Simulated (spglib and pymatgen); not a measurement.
**GaNi2Ge3 structure problem**

```cif
data_Ga2Ge6Ni4
_chemical_formula_sum 'Ga2 Ni4 Ge6'
_space_group_name_H-M_alt 'P 1'
_space_group_IT_number 1
_cell_length_a 6.15037
_cell_length_b 6.15037
_cell_length_c 5.73983
_cell_angle_alpha 90.000
_cell_angle_beta 90.000
_cell_angle_gamma 124.322
loop_
_space_group_symop_operation_xyz
  'x, y, z'
loop_
_atom_site_label
_atom_site_type_symbol
_atom_site_fract_x
_atom_site_fract_y
_atom_site_fract_z
_atom_site_occupancy
Ga1 Ga 0.75028 0.75028 0.00000 1
Ga2 Ga 0.24972 0.24972 0.50000 1
Ni1 Ni 0.36570 0.63430 0.25000 1
Ni2 Ni 0.63430 0.36570 0.75000 1
Ni3 Ni 0.86585 0.13415 0.75000 1
Ni4 Ni 0.13415 0.86585 0.25000 1
Ge1 Ge 0.24981 0.24981 0.00000 1
Ge2 Ge 0.75019 0.75019 0.50000 1
Ge3 Ge 0.40704 0.90612 0.90679 1
Ge4 Ge 0.59296 0.09388 0.40679 1
Ge5 Ge 0.90612 0.40704 0.09321 1
Ge6 Ge 0.09388 0.59296 0.59321 1
```

Reduce this cell to its standard setting and name the space group.

Orthorhombic, point group 222, Pearson symbol oS24; the primitive cell holds 12 atoms. Sites, in one of the equivalent choices of origin:

Space group C222₁ (No. 20); a = 5.744 Å, b = 10.877 Å, c = 5.740 Å, α = β = γ = 90.00°

```tsv
atom	site	symmetry	x	y	z
Ga	4a	2..	0.2497	0.0000	0.0000
Ni	4b	.2.	0.0000	0.3657	0.2500
Ni	4b	.2.	0.0000	0.1341	0.2500
Ge	4a	2..	0.7502	0.0000	0.0000
Ge	8c	1	0.3434	0.2495	0.0932
```

Structure: Materials Project mp-1224885, relaxed with DFT. Worked out with spglib and pymatgen to 0.01 Å.
